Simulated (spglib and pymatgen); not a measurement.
**Tb2Mn3Si5 structure problem**

```
Tb2Mn3Si5
1.0
   10.64095     0.00000     0.00000
    0.00000    10.64095     0.00000
    0.00000     0.00000     5.48808
Tb Mn Si
8 12 20
Direct
  0.07526   0.23794   0.00000
  0.92474   0.76206   0.00000
  0.76206   0.07526   0.00000
  0.23794   0.92474   0.00000
  0.57526   0.26206   0.50000
  0.42474   0.73794   0.50000
  0.26206   0.42474   0.50000
  0.73794   0.57526   0.50000
  0.88186   0.13996   0.50000
  0.11814   0.86004   0.50000
  0.86004   0.88186   0.50000
  0.13996   0.11814   0.50000
  0.38186   0.36004   0.00000
  0.61814   0.63996   0.00000
  0.36004   0.61814   0.00000
  0.63996   0.38186   0.00000
  0.50000   0.00000   0.75000
  0.50000   0.00000   0.25000
  0.00000   0.50000   0.75000
  0.00000   0.50000   0.25000
  0.00000   0.00000   0.75779
  0.00000   0.00000   0.24221
  0.50000   0.50000   0.74221
  0.50000   0.50000   0.25779
  0.67533   0.82467   0.25000
  0.32467   0.17533   0.75000
  0.17533   0.67533   0.25000
  0.82467   0.32467   0.75000
  0.32467   0.17533   0.25000
  0.67533   0.82467   0.75000
  0.82467   0.32467   0.25000
  0.17533   0.67533   0.75000
  0.47873   0.81537   0.00000
  0.52127   0.18463   0.00000
  0.18463   0.47873   0.00000
  0.81537   0.52127   0.00000
  0.97873   0.68463   0.50000
  0.02127   0.31537   0.50000
  0.68463   0.02127   0.50000
  0.31537   0.97873   0.50000
```

Reduce this cell to its standard setting and name the space group.

Tetragonal, point group 4/mmm, Pearson symbol tP40; the primitive cell holds 40 atoms. Sites, in one of the equivalent choices of origin:

Space group P4/mnc (No. 128); a = b = 10.6410 Å, c = 5.4881 Å, α = β = γ = 90.00°

| atom | site | symmetry | x | y | z |
|---|---|---|---|---|---|
| Tb | 8h | m.. | 0.0753 | 0.2379 | 0.0000 |
| Mn | 8h | m.. | 0.3819 | 0.3600 | 0.0000 |
| Mn | 4d | 2.22 | 0.0000 | 0.5000 | 0.2500 |
| Si | 4e | 4.. | 0.0000 | 0.0000 | 0.2422 |
| Si | 8g | ..2 | 0.3247 | 0.1753 | 0.2500 |
| Si | 8h | m.. | 0.1846 | 0.4787 | 0.0000 |

Coordinates from mp-639228 of the Materials Project (computed, not measured). (spglib and pymatgen; tolerance 0.01 Å.)
